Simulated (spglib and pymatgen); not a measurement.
## NaVF₃: a form to analyse

This cell was written in a non-standard basis with a shifted origin.

```
CELL_PARAMETERS angstrom
     -3.82354     5.95852     1.41039
      2.10578    -5.01623     2.26824
      3.13499     2.96255    -4.01708
ATOMIC_POSITIONS crystal
  F  0.19413 0.03231 0.49719
  F  0.19413 0.53231 0.49719
  F  0.19413 0.53231 0.99719
  Na 0.19413 0.03231 0.99719
  V  0.69413 0.03231 0.99719
```

**Question.** Find the space group, the conventional cell and the occupied Wyckoff positions.

**Answer.** Cubic, point group m-3m, Pearson symbol cP5, cubic perovskite structure; the primitive cell holds 5 atoms. Sites, in one of the equivalent choices of origin:

Space group Pm-3m (No. 221); a = b = c = 4.168 Å, α = β = γ = 90.00°

```csv
atom,site,symmetry,x,y,z
Na,1a,m-3m,0.0000,0.0000,0.0000
V,1b,m-3m,0.5000,0.5000,0.5000
F,3c,4/mm.m,0.0000,0.5000,0.5000
```

Coordinates from mp-20572 of the Materials Project (computed, not measured). Analysis: spglib and pymatgen, 0.01 Å.
